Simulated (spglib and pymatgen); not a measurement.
This cell was written in a non-standard basis with a shifted origin.

```
CELL_PARAMETERS angstrom
      0.00000     0.00000    -3.81779
      3.70455     6.41648    -3.81779
      7.40911     0.00000     3.81779
ATOMIC_POSITIONS crystal
  O  0.21639 0.69172 0.37725
  O  0.34830 0.77006 0.08808
  O  0.71639 0.69172 0.87725
  O  0.34830 0.98089 0.29891
  O  0.08332 0.61338 0.66642
  O  0.71581 0.40255 0.08808
  O  0.08332 0.40255 0.45559
  O  0.71581 0.98089 0.66642
  O  0.71639 0.19172 0.37725
  Tl 0.28252 0.19172 0.87725
  W  0.21699 0.19172 0.37725
  W  0.71699 0.69172 0.37725
  W  0.21699 0.69172 0.87725
```

### Question
Determine the space group and list the independent atoms.

### Answer
Hexagonal, point group 6mm, Pearson symbol hP13; the primitive cell holds 13 atoms. Sites, in one of the equivalent choices of origin:

Space group P6mm (No. 183); a = b = 7.409 Å, c = 3.818 Å, α = β = 90.00°, γ = 120.00°

```csv
atom,site,symmetry,x,y,z
Tl,1a,6mm,0.0000,0.0000,0.9332
W,3c,2mm,0.5000,0.5000,0.4987
O,3c,2mm,0.5000,0.5000,0.9993
O,6e,.m.,0.2108,0.4217,0.4999
```

Coordinates from mp-766046 of the Materials Project (computed, not measured). Analysis: spglib and pymatgen, 0.01 Å.
